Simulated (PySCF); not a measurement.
Bonds broken one at a time in the series SiF3-X. Isolated molecules, 0 K electronic values unless said otherwise. One relaxed conformer stands for each flexible species; it need not be the lowest. Strings in code marks are SMILES.

A: radical fragment (`F[Si]([SeH])F` (F–Si–Se–H torsion 62°))
B: radical fragment (`[SeH]`)
C: radical fragment (`[Cl]`)
D: radical fragment (`[OH]`)
E: radical fragment (`C[Si](F)F`)

Q: Rank these by highest occupied spin orbital (lowest first), as PySCF with r2SCAN-D4/def2-TZVP gives it.

A: C (-8.41 eV), D (-7.57 eV), B (-6.08 eV), A (-5.98 eV), E (-5.62 eV)
